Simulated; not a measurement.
Input and output of a self-consistent single point for Fe (Im-3m, 1 atom in the cell) (unnamed code).

Method: PBE (plane waves, PAW; the unnamed code).

The change in words: lattice scaled by 0.98; basis.ecutrho_ratio: default → 10. Reference geometry:
```
CELL_PARAMETERS angstrom
     -1.43070     1.43070     1.43070
      1.43070    -1.43070     1.43070
      1.43070     1.43070    -1.43070
ATOMIC_POSITIONS crystal
  Fe 0.00000 0.00000 0.00000
```
Moments meant for the start (each program seeds them in its own way; μB, in the order of the atoms Fe): 2.5.

Reference input (self-consistent single point, DFT, PBE, plane waves, default PAW files): basis.ecutwfc = 420 eV; kpoints.mp_grid.grid = 16 16 16; hamiltonian.xc = pbe; hamiltonian.pseudopotentials = {kind: paw} (the program's default PAW files); magnetization.spin_polarized = true; scf.occupations.method = gaussian; scf.occupations.width = 0.1 eV. This run's input differs from it in these lines:

Input for the unnamed code:
```diff
@@ -2,5 +2,5 @@
   lattice:
-    - [-1.430695, 1.430695, 1.430695]
-    - [1.430695, -1.430695, 1.430695]
-    - [1.430695, 1.430695, -1.430695]
+    - [-1.402081, 1.402081, 1.402081]
+    - [1.402081, -1.402081, 1.402081]
+    - [1.402081, 1.402081, -1.402081]
   atoms:
@@ -9,2 +9,3 @@
   ecutwfc: 420.0
+  ecutrho_ratio: 10
 kpoints:
```

Log, with long lists cut:

```
SCF iter   1: F=—  HF=-4480.582301 eV  |F-HF|=—  |Δ(HF+E_count)|=         —  Δρ=1.00e-1 (↑1.00e-1 ↓7.06e-2)  dr2=1.81e0  dr2_m=1.31e-1  M=2.021 μB ∫|m|=2.047 μB  β_m=0.30  ethr=3.10e-3  ⟨swp⟩=4.8  Hψ=19575  notcnv=0
Mixer restart at iter 1: flushing history
all-band conjugate gradients solve this SCF's bands
preconditioner: auto → none
   [... lines left out ...]
SCF iter   8: F=—  HF=-4480.479244 eV  |F-HF|=—  |Δ(HF+E_count)|=   1.59e-8  Δρ=4.24e-6 (↑4.24e-6 ↓3.32e-6)  dr2=1.76e-9  dr2_m=9.62e-10  M=2.104 μB ∫|m|=2.207 μB  β_m=0.98  ethr=2.16e-9  ⟨swp⟩=2.3  Hψ=5581  notcnv=0  defer=352
SCF iter   9: F=-4480.479244 eV  HF=-4480.479244 eV  |F-HF|=1.05e-9  |Δ(HF+E_count)|=   3.15e-9  Δρ=2.65e-6 (↑2.65e-6 ↓1.60e-6)  dr2=1.32e-9  dr2_m=5.58e-11  M=2.104 μB ∫|m|=2.207 μB  ethr=1.10e-11  ⟨swp⟩=5.0  Hψ=14898  notcnv=0
SCF 1 converged in 9 iterations: F = -4480.479244 eV  dr2 = 1.32e-9
Magnetization: 2.1038 μB (9.0519 up, 6.9481 down)
Absolute magnetization: 2.2075 μB (∫|ρ↑−ρ↓|, with the PAW one-centre terms)
Spin contamination: 0.0329 ħ² per cell (⟨S²⟩ above its minimum at these occupations)
Per-site moments (μB) at R_I (Å): [(2.1429077905084752, 1.0017461554348788)]
Free energy (F): -4480.479244 eV
Internal energy: -4480.473556 eV  (E = F + TS)
E sigma→0 (E₀):  -4480.476400 eV
Entropy (-TS):   -0.005688 eV (-5.688 meV/atom)
Fermi energy:    19.266202 eV
--- Forces (eV/Å), atoms counted from 1 ---
  atom   1  Fe    -0.00000000    -0.00000000     0.00000000
--- Stress (GPa, compression-positive) ---
        5.694810      -0.000000      -0.000000
       -0.000000       5.694810       0.000000
        0.000000      -0.000000       5.694810
  P = ⅓ Tr σ = 5.6948 GPa (56.948 kbar)
  The stress holds the Pulay correction. Without it, at fixed plane waves, as pw.x and ABINIT print it: P = 5.5892 GPa
```

The run converged in 9 iterations. Against the reference run the free energy stays essentially unchanged (within 1 meV/atom), the pressure goes from -5.01 to 5.69 GPa and the size of the net moment goes from 2.25 to 2.10 μB/atom.

The starting cell has typed, rounded lattice constants, without a prior relaxation at this level. Its lattice was rescaled by up to half a per cent. For this run, on top of that: lattice scaled by 0.98. With one magnetic atom in the cell only a parallel order is possible. The unnamed code's pressure includes its estimate of the finite-basis (Pulay) stress.
